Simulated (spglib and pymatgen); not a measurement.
```cif
data_HSeY
_chemical_formula_sum 'Y1 H1 Se1'
_space_group_name_H-M_alt 'P-6m2'
_space_group_IT_number 187
_space_group_name_Hall 'P -6 2'
_cell_length_a 3.84093
_cell_length_b 3.84093
_cell_length_c 3.91555
_cell_angle_alpha 90.000
_cell_angle_beta 90.000
_cell_angle_gamma 120.000
loop_
_atom_site_label
_atom_site_type_symbol
_atom_site_symmetry_multiplicity
_atom_site_Wyckoff_symbol
_atom_site_fract_x
_atom_site_fract_y
_atom_site_fract_z
_atom_site_occupancy
Y1 Y 1 a 0.00000 0.00000 0.00000 1
H1 H 1 c 0.33333 0.66667 0.00000 1
Se1 Se 1 f 0.66667 0.33333 0.50000 1
```

Q: How many optical modes are there at Γ, of which symmetry, and which show in IR and Raman spectra?

A: Point group -6m2, 3 atoms in the primitive cell, 9 modes. Γ = 3E' + 3A2''. Acoustic: E' + A2''. IR active: 2E' + 2A2''. Raman active: 2E'. Silent: none. (Labels as in phonopy's character tables, standard setting.)

Q: Which tensor components does the point group allow?

A: 
| Quantity | Value |
|---|---|
| Point group | -6m2 |
| Centre of inversion | no |
| Chiral (Sohncke) group | no |
| Spontaneous polarisation | forbidden |
| Dielectric tensor | 2 independent; non-zero ε11, ε22, ε33 |
| Piezoelectric tensor | 1 independent; non-zero d16, d21, d22 |
| Elastic tensor | 5 independent; non-zero C11, C12, C13, C22, C23, C33, C44, C55, C66 |

(Cartesian frame: a along x, b in the xy plane; Voigt indices.)

Structure: Materials Project mp-28797, relaxed with DFT. Analysis: spglib and pymatgen, 0.01 Å.
